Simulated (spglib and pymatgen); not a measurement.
## Zr₆Be₁₅Pd₈: one structure

```cif
data_Be60Pd32Zr24
_chemical_formula_sum 'Zr24 Be60 Pd32'
_space_group_name_H-M_alt 'Fm-3m'
_space_group_IT_number 225
_space_group_name_Hall '-F 4 2 3'
_cell_length_a 11.43856
_cell_length_b 11.43856
_cell_length_c 11.43856
_cell_angle_alpha 90.000
_cell_angle_beta 90.000
_cell_angle_gamma 90.000
loop_
_atom_site_label
_atom_site_type_symbol
_atom_site_symmetry_multiplicity
_atom_site_Wyckoff_symbol
_atom_site_fract_x
_atom_site_fract_y
_atom_site_fract_z
_atom_site_occupancy
Zr1 Zr 24 e 0.00000 0.00000 0.20075 1
Be1 Be 32 f 0.17520 0.17520 0.17520 1
Be2 Be 24 d 0.00000 0.25000 0.25000 1
Be3 Be 4 b 0.50000 0.50000 0.50000 1
Pd1 Pd 32 f 0.37492 0.37492 0.37492 1
```

Compute the powder pattern for Cu Kα radiation (λ = 1.54184 Å).

Simulated powder pattern, Cu Kα, λ = 1.54184 Å (kinematic, ideal powder, no thermal factors, no anomalous dispersion; the 30 strongest lines at most, above 1 %, up to 2θ = 90°):

```
2θ (°)  d (Å)  I/Imax (%)             hkl
------  -----  ----------  --------------
13.41   6.604          19           (111)
15.49   5.719          15           (200)
21.98   4.044         4.8           (220)
25.83   3.449          41           (311)
27.00   3.302          31           (222)
31.28   2.860          16           (400)
34.17   2.624          83           (331)
38.56   2.335          13           (422)
41.00   2.201          66     (511)+(333)
44.82   2.022         100           (440)
47.00   1.933          13           (531)
47.70   1.906         6.1     (600)+(442)
52.46   1.744         4.1           (533)
53.11   1.724         3.0           (622)
55.67   1.651         9.5           (444)
57.54   1.602         8.7     (711)+(551)
58.16   1.586         4.6           (640)
62.35   1.489          12     (553)+(731)
65.25   1.430          12           (800)
66.96   1.397          22           (733)
69.76   1.348         9.5     (822)+(660)
71.42   1.321          18     (751)+(555)
74.14   1.279          14           (840)
75.76   1.256          11     (753)+(911)
76.30   1.248         3.4           (842)
80.02   1.199         3.9           (931)
82.65   1.167          16           (844)
84.22   1.150          14     (933)+(771)
86.84   1.122         3.0  (862)+(10 2 0)
88.40   1.106          14     (951)+(773)
```

The structure is the DFT-relaxed one (GGA, GGA+U or r2SCAN) of Materials Project entry mp-1207398. Analysis: spglib and pymatgen, 0.01 Å.
